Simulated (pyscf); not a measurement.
A first-order saddle from PySCF, ωB97X-D3(BJ)/def2-SVP:

```
Si
H 1 1.4807
H 1 1.6846 2 96.83
Si 3 1.6489 1 103.52 2 129.12
H 4 1.4815 3 110.08 1 64.56
H 4 1.4829 5 112.51 3 -98.76
H 4 1.4833 5 113.01 6 -127.77
Cl 3 1.8936 4 147.63 5 -70.32
Si 1 2.3201 2 124.20 3 -108.06
H 9 1.4819 1 110.72 2 12.27
H 9 1.4857 10 113.90 8 -72.35
H 9 1.5004 10 109.20 11 -120.21
Ge 1 2.4026 2 104.57 3 123.20
H 13 1.5369 1 112.66 2 -43.16
H 13 1.5373 14 108.63 7 68.20
H 13 1.5399 14 108.87 15 117.80
```

Surface: singlet, charge 0. Lowest wavenumbers (cm⁻¹): 650i, 56, 74, 97, 121.

**Question.** Name the species on either side of this saddle.

**Answer.** H₃Si–SiH(SiH₃)–GeH₃ + HCl ⇌ H₃Si–SiH(Cl)–GeH₃ + SiH₄, a four-centre exchange read from left to right: Si–Si, Cl–H broken and Cl–Si, H–Si formed. At ωB97M-D3(BJ)/def2-TZVP it lies +1.60 eV from the left side and +2.45 eV from the right (each side as separated species at their lowest minima found). At the saddle there is also a short H–Si contact that neither side keeps. This is the saddle that the search found; another between the same sides may lie lower. Elements up to Kr have no core potential and no relativistic terms here.
